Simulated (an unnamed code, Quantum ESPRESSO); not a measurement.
# Work function of Y(0001), 4 layers, one monolayer of Cl on fcc sites, part 6 of 6

How much energy does it take to lift an electron out of Y(0001), 4 layers, one monolayer of Cl on fcc sites, and how far do the settings matter?

Quantum ESPRESSO 7.5; plane-wave DFT, PBE, GBRV ultrasoft pseudopotentials; geometry and cross-check by the unnamed code with PAW datasets.

So far. Step 9 (Self-consistent run: RPBE, GBRV ultrasoft): The upper face goes from 4.582 eV (PBE, GBRV) to 4.503 eV, a change of -0.079 eV. Step 10 (SCF with pw.x: PBE, SPMS norm-conserving): The upper face goes from 4.582 eV (PBE, GBRV) to 4.597 eV, a change of +0.015 eV, a small one, from the pseudopotentials and their cutoffs.

**14. SCF with pw.x, with mixing_mode = plain, mixing_beta = 0.2 and electron_maxstep = 60**

A sensitivity test on the input.

Input file esm.w0.in:

```
&control
  prefix = 'esm.w0'
  outdir = './out'
  pseudo_dir = './pseudo'
  calculation = 'scf'
  tprnfor = .true.
/
&system
  ibrav = 0
  nat = 5
  ntyp = 2
  ecutwfc = 40
  ecutrho = 200
  occupations = 'smearing'
  smearing = 'mv'
  degauss = 0.02
  assume_isolated = 'esm'
  esm_bc = 'bc1'
/
&electrons
  conv_thr = 1e-07
  mixing_beta = 0.2
  electron_maxstep = 60
  mixing_mode = 'plain'
/
ATOMIC_SPECIES
  Y   88.9058  y_pbe_v1.4.uspp.F.UPF
  Cl  35.4500  cl_pbe_v1.4.uspp.F.UPF
CELL_PARAMETERS angstrom
  3.64999999999238 0.00000000000000 0.00000000000000
  1.82499999999619 3.16099272380660 0.00000000000000
  0.00000000000000 0.00000000000000 27.60122500000000
ATOMIC_POSITIONS crystal
  Y   0.666666666667 0.666666666667 -0.188375361490
  Y   -0.000000000000 -0.000000000000 -0.084500442890
  Y   0.666666666667 0.666666666667 0.020052949358
  Y   -0.000000000000 -0.000000000000 0.123629103872
  Cl  0.333333333333 0.333333333333 0.188375361490
K_POINTS automatic
  6 6 1 0 0 0
```

On the command line:

```sh
> OMP_NUM_THREADS=1 mpirun -n 2 pw.x -nk 2 -in esm.w0.in > esm.w0.out
```

The program printed:

```text
[banner, memory and clock lines left out]
Program PWSCF v.7.5 starts
[citation notice left out]

[...]
Message from routine setup:
[...]
bravais-lattice index     =            0
     lattice parameter (alat)  =       6.8975  a.u.
     unit-cell volume          =    2149.0243 (a.u.)^3
     number of atoms/cell      =            5
     number of atomic types    =            2
     number of electrons       =        51.00
     number of Kohn-Sham states=           31
     kinetic-energy cutoff     =      40.0000  Ry
     charge density cutoff     =     200.0000  Ry
     scf convergence threshold =      1.0E-07
     mixing beta               =       0.2000
     number of iterations used =            8  plain     mixing
     Exchange-correlation=  SLA  PW   PBX  PBC
                           (   1   4   3   4   0   0   0)

     Effective Screening Medium Method
     Boundary Conditions: Vacuum-Slab-Vacuum
     total charge in unit cell        =   0.0000
     grid points for fit at edges     =        4

[...]
PseudoPot. # 1 for Y  read from file:
     ./pseudo/y_pbe_v1.4.uspp.F.UPF
     Pseudo is Ultrasoft + core correction, Zval = 11.0
     Generated by new atomic code, or converted to UPF format
     Using radial grid of  885 points,  6 beta functions with:
                l(1) =   0
                l(2) =   0
                l(3) =   1
                l(4) =   1
                l(5) =   2
                l(6) =   2
     Q(r) pseudized with  8 coefficients,  rinner =    1.200   1.200   1.200
                                                       1.200   1.200

     PseudoPot. # 2 for Cl read from file:
     ./pseudo/cl_pbe_v1.4.uspp.F.UPF
     Pseudo is Ultrasoft + core correction, Zval =  7.0
     Generated by new atomic code, or converted to UPF format
     Using radial grid of  909 points,  6 beta functions with:
                l(1) =   0
                l(2) =   0
                l(3) =   1
                l(4) =   1
                l(5) =   2
                l(6) =   2
     Q(r) pseudized with  8 coefficients,  rinner =    1.300   1.300   1.300
                                                       1.300   1.300

     atomic species   valence    mass     pseudopotential
     Y                11.00    88.90580     Y ( 1.00)
     Cl                7.00    35.45000     Cl( 1.00)

      6 Sym. Ops. (no inversion) found

[...]
number of k points=     7  Marzari-Vanderbilt smearing, width (Ry)=  0.0200
[...]
Dense  grid:   102583 G-vectors     FFT dimensions: (  32,  32, 240)

     Smooth grid:    73219 G-vectors     FFT dimensions: (  27,  27, 216)

     Initial potential from superposition of free atoms

     starting charge      50.9821, renormalised to      51.0000

     negative rho (up, down):  1.521E-02 0.000E+00
     Starting wfcs are   56 randomized atomic wfcs

     Self-consistent Calculation

     iteration #  1     ecut=    40.00 Ry     beta= 0.20
     Davidson diagonalization with overlap
     ethr =  1.00E-02,  avg # of iterations =  1.0

     negative rho (up, down):  1.506E-02 0.000E+00

     total energy              =    -404.25938605 Ry
     estimated scf accuracy    <       1.16055351 Ry

     iteration #  2     ecut=    40.00 Ry     beta= 0.20
[...]
c_bands:  1 eigenvalues not converged
     c_bands:  1 eigenvalues not converged
[...]
negative rho (up, down):  1.506E-02 0.000E+00

[...]
total energy              =    -403.09441768 Ry
     estimated scf accuracy    <      57.72161951 Ry

     iteration #  3     ecut=    40.00 Ry     beta= 0.20
[...]
negative rho (up, down):  1.507E-02 0.000E+00

[...]
total energy              =    -404.55018921 Ry
     estimated scf accuracy    <       6.85177138 Ry

     iteration #  4     ecut=    40.00 Ry     beta= 0.20
[...]
negative rho (up, down):  1.507E-02 0.000E+00

[...]
total energy              =    -404.68131738 Ry
     estimated scf accuracy    <       0.57396320 Ry

     iteration #  5     ecut=    40.00 Ry     beta= 0.20
[...]
negative rho (up, down):  1.509E-02 0.000E+00

[...]
total energy              =    -404.65744317 Ry
     estimated scf accuracy    <       0.69457633 Ry

     iteration #  6     ecut=    40.00 Ry     beta= 0.20
[...]
negative rho (up, down):  1.519E-02 0.000E+00

[...]
total energy              =    -404.65053229 Ry
     estimated scf accuracy    <       0.17126936 Ry

[...]
iteration # 32     ecut=    40.00 Ry     beta= 0.20
[...]
negative rho (up, down):  1.497E-02 0.000E+00

[...]
total energy              =    -404.72194593 Ry
     estimated scf accuracy    <       0.00000285 Ry

     iteration # 33     ecut=    40.00 Ry     beta= 0.20
[...]
negative rho (up, down):  1.497E-02 0.000E+00

[...]
total energy              =    -404.72194697 Ry
     estimated scf accuracy    <       0.00000041 Ry

     iteration # 34     ecut=    40.00 Ry     beta= 0.20
[...]
negative rho (up, down):  1.497E-02 0.000E+00

[...]
total energy              =    -404.72194741 Ry
     estimated scf accuracy    <       0.00000011 Ry

     iteration # 35     ecut=    40.00 Ry     beta= 0.20
[...]
negative rho (up, down):  1.497E-02 0.000E+00

[...]
End of self-consistent calculation

          k = 0.0000 0.0000 0.0000 (  9063 PWs)   bands (ev):

   -47.1226 -46.9552 -46.5877 -46.5109 -27.1986 -27.0915 -26.8925 -26.8925
   -26.7627 -26.7627 -26.6700 -26.3916 -26.3916 -26.3862 -26.3251 -26.3251
   -20.5114  -9.5042  -8.2350  -7.9507  -7.9507  -7.3688  -6.3066  -5.0593
    -3.8049  -3.2384  -2.7993  -2.3923  -2.3899  -2.2700  -2.1776

          k = 0.0000 0.1925 0.0000 (  9124 PWs)   bands (ev):

   -47.1141 -46.9461 -46.5785 -46.5033 -27.1807 -27.0623 -26.9870 -26.9140
   -26.8753 -26.7858 -26.6539 -26.4910 -26.4155 -26.4084 -26.3765 -26.3433
   -20.4383  -9.2809  -8.5513  -8.0438  -7.6906  -6.8639  -5.8257  -4.8016
    -3.8255  -3.6339  -3.0787  -3.0321  -2.7796  -2.3707  -1.9744

[...]
the Fermi energy is    -3.9449 ev

!    total energy              =    -404.72194727 Ry
     estimated scf accuracy    <       0.00000009 Ry
     smearing contrib. (-TS)   =      -0.00385622 Ry
     internal energy E=F+TS    =    -404.71809105 Ry

     The total energy is F=E-TS. E is the sum of the following terms:
     one-electron contribution =    6274.44060434 Ry
     hartree contribution      =   -3147.75073171 Ry
     xc contribution           =    -118.76307054 Ry
     ewald contribution        =   -3412.64489314 Ry

     convergence has been achieved in  35 iterations

     negative rho (up, down):  1.497E-02 0.000E+00

     Forces acting on atoms (cartesian axes, Ry/au):

     atom    1 type  1   force =     0.00000000    0.00000000    0.00655469
     atom    2 type  1   force =     0.00000000    0.00000000   -0.00565851
     atom    3 type  1   force =     0.00000000    0.00000000   -0.00026724
     atom    4 type  1   force =     0.00000000    0.00000000   -0.00082910
     atom    5 type  2   force =     0.00000000    0.00000000    0.00003720

     Total force =     0.008703     Total SCF correction =     0.001327
     SCF correction compared to forces is large: reduce conv_thr to get better values

[...]
```

Beside the run it was changed from:

```tsv
quantity	this run	unchanged run	difference
vacuum line at the upper end of the cell, over the Fermi level (eV)	4.589	4.582	0.0077
vacuum line at the lower end of the cell, over the Fermi level (eV)	3.300	3.305	-0.0045
free energy (eV)	-5506.523	-5506.523	-4.1e-7
SCF iterations	35	40
```

The free energy moves by -8.2e-05 meV an atom.

Levels move by up to 8 meV, the slack that the SCF threshold leaves: a converged result doesn't depend on solver or mixing.

**15. A check by hand**

In the first self-consistent run, on its own zero, the Fermi level is 2.351 eV and the upper vacuum level 6.939 eV: φ = 6.939 − (2.351) = 4.588 eV.

The dipole of -0.3936 D is -0.0819 e Å (1 D = 0.20819 e Å). A dipole layer steps the potential by e p/(ε₀A), with e/ε₀ = 180.95 V Å: 180.95 × 0.0819 / 11.538 = 1.285 eV, against 1.286 eV between the two work functions.

**16. Results**

| Item | Value |
| --- | --- |
| work function of the covered face, PBE, GBRV | 4.59 eV |
| work function of the bare face, PBE, GBRV | 3.30 eV |
| covered face by ESM | 4.58 eV |
| dipole along the normal | -0.0819 e·Å |
| covered face by the unnamed code | 4.61 eV |

In words: At the first level (PBE, GBRV ultrasoft) the work function comes to 4.59 eV on the upper face and 3.30 eV on the lower. The Cl layer ends 1.79 Å above the top metal plane and raises the work function by 1.29 eV against the bare face. This is the step −180.95 p/A = +1.29 eV of the slab's dipole p = -0.08195 e Å, which the dipole correction builds in. The bare face is held at bulk positions, so it is no relaxed clean surface. ESM differs from the periodic treatment by -6 meV on the upper face and +4 meV on the lower. Over the levels tried, the uncorrected run apart, the upper face spans 4.50 eV (QE RPBE GBRV ultrasoft, ESM bc1) to 4.61 eV (unnamed-code PBE PAW, sawtooth). Without a correction the vacuum potential slopes by 94 meV/Å, so no single vacuum level can be read. Quantum ESPRESSO and the unnamed code give 4.59 and 4.61 eV for the upper face, which agree. The unnamed code ran with Fermi-Dirac smearing of 0.1 eV against cold smearing of 0.02 Ry, which alone can move a level by some tens of meV. With 6×6 points and so few layers the values hold to some 0.05 to 0.1 eV. The slab is cut at a tabulated measured bulk lattice constant, given to two decimals. A full 1×1 monolayer may not be the stable structure at this coverage.

[Logs are printed without paths, hosts, clocks, repeated set-up lines and the standing remarks that a program may print on its own settings, such as how far it seeks lower states.]

[Hosts, paths, dates, database ids (printed as entryN), source tags and the programs' standing remarks are cut or masked in the printed files.]

[Maps of the electrostatic potential energy from the unnamed code leave out the sawtooth potential of an applied field or a dipole correction, so their vacuum need not be flat; planar profiles and work functions include it.]
